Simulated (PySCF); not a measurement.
B(AsH2)(OMe)2 (C2H8AsBO2), SMILES COB([AsH2])OC. Geometry optimised at r2SCAN-D4/def2-SVP. The values are those of a single conformer.

Computed equilibrium geometry at r2SCAN-D4/def2-SVP (PySCF confirms it by a frequency run) as bond lengths and angles (one conformer of several):
Atoms: B1 As2 H3 H4 O5 C6 H7 H8 H9 O10 C11 H12 H13 H14. Bonded distances (Å): B1–As2 2.059, B1–O5 1.362, B1–O10 1.355, As2–H3 1.518, As2–H4 1.524, O5–C6 1.412, C6–H7 1.104, C6–H8 1.100, C6–H9 1.103, O10–C11 1.421, C11–H12 1.102, C11–H13 1.099, C11–H14 1.102. Bond angles (°): As2–B1–O5 123.7, As2–B1–O10 117.2, O5–B1–O10 118.9, B1–As2–H3 93.5, B1–As2–H4 94.7, H3–As2–H4 93.5, B1–O5–C6 123.4, O5–C6–H7 111.8, O5–C6–H8 108.2, O5–C6–H9 111.1, H7–C6–H8 108.5, H7–C6–H9 108.6, H8–C6–H9 108.6, B1–O10–C11 120.4, O10–C11–H12 111.2, O10–C11–H13 107.8, O10–C11–H14 111.1, H12–C11–H13 109.4, H12–C11–H14 108.1, H13–C11–H14 109.2.
